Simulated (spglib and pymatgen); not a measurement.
# Ca(GaAs)2 in R-3m

Space group R-3m, hexagonal axes (No. 166); a = 3.989 Å, b = 3.989 Å, c = 24.994 Å, α = 90.00°, β = 90.00°, γ = 120.00°

```csv
atom,site,symmetry,x,y,z
Ca,3a,-3m,0.0000,0.0000,0.0000
Ga,6c,3m,0.0000,0.0000,0.4513
As,6c,3m,0.0000,0.0000,0.2563
```

Task: List all atoms of the conventional cell.

Result: 15 atoms, in fractional coordinates:

| atom | x | y | z |
|---|---|---|---|
| Ca | 0.0000 | 0.0000 | 0.0000 |
| Ca | 0.3333 | 0.6667 | 0.6667 |
| Ca | 0.6667 | 0.3333 | 0.3333 |
| Ga | 0.0000 | 0.0000 | 0.4513 |
| Ga | 0.0000 | 0.0000 | 0.5487 |
| Ga | 0.3333 | 0.6667 | 0.1180 |
| Ga | 0.3333 | 0.6667 | 0.2154 |
| Ga | 0.6667 | 0.3333 | 0.7846 |
| Ga | 0.6667 | 0.3333 | 0.8820 |
| As | 0.0000 | 0.0000 | 0.2563 |
| As | 0.0000 | 0.0000 | 0.7437 |
| As | 0.3333 | 0.6667 | 0.4104 |
| As | 0.3333 | 0.6667 | 0.9230 |
| As | 0.6667 | 0.3333 | 0.0770 |
| As | 0.6667 | 0.3333 | 0.5896 |

Coordinates from mp-1070099 of the Materials Project (computed, not measured). By spglib and pymatgen, symprec 0.01 Å.
